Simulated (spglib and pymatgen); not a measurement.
# V3AgO8: a form to analyse

```cif
data_Ag2O16V6
_chemical_formula_sum 'V6 Ag2 O16'
_space_group_name_H-M_alt 'P21/m'
_space_group_IT_number 11
_space_group_name_Hall '-P 2yb'
_cell_length_a 7.19254
_cell_length_b 3.57189
_cell_length_c 12.10666
_cell_angle_alpha 90.000
_cell_angle_beta 106.945
_cell_angle_gamma 90.000
loop_
_atom_site_label
_atom_site_type_symbol
_atom_site_symmetry_multiplicity
_atom_site_Wyckoff_symbol
_atom_site_fract_x
_atom_site_fract_y
_atom_site_fract_z
_atom_site_occupancy
V1 V 2 e 0.88050 0.25000 0.07630 1
V2 V 2 e 0.25910 0.75000 0.19260 1
V3 V 2 e 0.68450 0.25000 0.54240 1
Ag1 Ag 2 e 0.19110 0.25000 0.68490 1
O1 O 2 e 0.52290 0.25000 0.71840 1
O2 O 2 e 0.77860 0.25000 0.18050 1
O3 O 2 e 0.39750 0.25000 0.45860 1
O4 O 2 e 0.19540 0.75000 0.55400 1
O5 O 2 e 0.17610 0.25000 0.17380 1
O6 O 2 e 0.04570 0.25000 0.92930 1
O7 O 2 e 0.14020 0.75000 0.32420 1
O8 O 2 e 0.31210 0.75000 0.05230 1
```

Q: Treat the ions as point charges V +5, Ag +1, O -2: what are the Madelung potentials and the lattice sum per formula unit?

A: Ewald energy -621.37 eV per V3AgO8 (-59953 kJ/mol). Potentials: V (2e at 0.880, 0.250, 0.076) -47.34 V, V (2e at 0.259, 0.750, 0.193) -49.31 V, V (2e at 0.685, 0.250, 0.542) -53.53 V, Ag (2e) -21.66 V, O (2e at 0.523, 0.250, 0.718) 24.46 V, O (2e at 0.779, 0.250, 0.180) 22.71 V, O (2e at 0.397, 0.250, 0.459) 32.47 V, O (2e at 0.195, 0.750, 0.554) 19.36 V, O (2e at 0.176, 0.250, 0.174) 36.29 V, O (2e at 0.046, 0.250, 0.929) 39.99 V, O (2e at 0.140, 0.750, 0.324) 27.72 V, O (2e at 0.312, 0.750, 0.052) 32.08 V (zero of potential: the cell average). This is the point-charge term alone, without repulsion, polarisation or covalency.

Coordinates from mp-1100976 of the Materials Project (computed, not measured). (spglib and pymatgen; tolerance 0.01 Å.)
